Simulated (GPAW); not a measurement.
A self-consistent single point of CdSe (R3m, 2 atoms in the cell) with GPAW.

Level of theory: LDA (Perdew-Wang 92), GPAW PAW datasets LDA (gpaw-data 1.0.1) (plane waves; GPAW 25.7.0).

The change in words: lattice scaled by 0.98. Reference geometry:
```xyz
2
Lattice="0.0000 3.0401 3.0401 3.0401 0.0000 3.0401 3.0401 3.0401 0.0000" Properties=species:S:1:pos:R:3 pbc="T T T"
Cd     0.0289     0.0289     0.0289
Se     1.5201     1.5201     1.5201
```

Reference input (self-consistent single point, DFT LDA (Perdew-Wang 92), plane waves, GPAW PAW datasets LDA (gpaw-data 1.0.1)): mode = pw; ecut = 600 eV; xc = LDA; kpts = 4 4 4; mesh shift (steps) = 0 0 0; occupations.name = fermi-dirac; occupations.width = 0.01 eV; nbands = -6; convergence.forces = 0.001 eV/Å; convergence.bands = -4; symmetry.symmorphic = false; symmetry.tolerance = 0.0005. This run's input differs from it in these lines:

```diff
@@ -5,5 +5,5 @@
 atoms = Atoms(['Cd', 'Se'],
-              cell=[[0.000000, 3.040125, 3.040125],
-                    [3.040125, 0.000000, 3.040125],
-                    [3.040125, 3.040125, 0.000000]],
+              cell=[[0.000000, 2.979323, 2.979323],
+                    [2.979323, 0.000000, 2.979323],
+                    [2.979323, 2.979323, 0.000000]],
               scaled_positions=[[0.004748, 0.004748, 0.004748],
```

Output (repeated stretches shortened):

```
     iter     time        total  log10-change:
                         energy   eigst   dens  force
iter:   1 --:--:--    -7.263545   +0.48
iter:   2 --:--:--    -7.191708   -1.14  -1.20
iter:   3 --:--:--    -6.924903   -1.30  -1.24
iter:   4 --:--:--    -6.918773   -3.12  -1.65
iter:   5 --:--:--    -6.923208c  -2.39  -1.68
iter:   6 --:--:--    -6.906036   -3.16  -2.22
iter:   7 --:--:--    -6.904250   -3.82  -2.71
iter:   8 --:--:--    -6.903900c  -3.87  -2.92
iter:   9 --:--:--    -6.903900c  -5.59  -3.33
iter:  10 --:--:--    -6.903808c  -4.77  -3.39
iter:  11 --:--:--    -6.903803c  -6.60  -4.05c
iter:  12 --:--:--    -6.903803c  -7.47c -4.35c
iter:  13 --:--:--    -6.903803c  -7.99c -4.32c -2.93
iter:  14 --:--:--    -6.903803c  -8.13c -4.37c -2.97
iter:  15 --:--:--    -6.903803c  -8.06c -4.29c -3.39c
Converged after 15 iterations.

Dipole moment: (-3.959678, -3.959678, -3.959678) |e|*Ang

Energy contributions relative to reference atoms: (reference = -218053.140292)

Kinetic:        +21.085060
Potential:      -18.590095
External:        +0.000000
XC:              -9.447193
Entropy (-ST):   -0.000000
Local:           +0.048425
SIC:             +0.000000
--------------------------
Free energy:     -6.903803
Extrapolated:    -6.903803

Showing only first 2 kpts
 Kpt  Band  Eigenvalues  Occupancy
  0     7      4.05283    2.00000
  0     8      4.05283    2.00000
  0     9      4.46745    0.00000
  0    10      9.76902    0.00000

  1     7      1.68931    2.00000
  1     8      3.12486    2.00000
  1     9      7.74112    0.00000
  1    10      9.67427    0.00000

Fermi level: 4.27356

Gap: 0.415 eV
Transition (v -> c):
  (s=0, k=0, n=8, [0.00, 0.00, 0.00]) -> (s=0, k=0, n=9, [0.00, 0.00, 0.00])
No difference between direct/indirect transitions
Energy (eV): -6.903803

Forces in eV/Ang:
  0 Cd   -0.17727   -0.17727   -0.17727
  1 Se    0.17403    0.17403    0.17403

Stress tensor:
    -0.010159    -0.004389    -0.004389
    -0.004389    -0.010159    -0.004389
    -0.004389    -0.004389    -0.010159
Stress (GPa, Voigt): [-1.6277 -1.6277 -1.6277 -0.7032 -0.7032 -0.7032]
```

The run converged in 15 iterations. GPAW prints stress with tension positive. Against the reference run the free energy falls by 2.0 meV/atom, the pressure goes from -1.84 to 1.63 GPa, the largest force goes from 0.251 to 0.307 eV/Å and the gap on the mesh goes from 0.293 to 0.415 eV.

The starting cell has typed, rounded lattice constants, without a prior relaxation at this level. Its lattice was rescaled by up to half a per cent. One atom was moved a little off its site on purpose. For this run, on top of that: lattice scaled by 0.98.
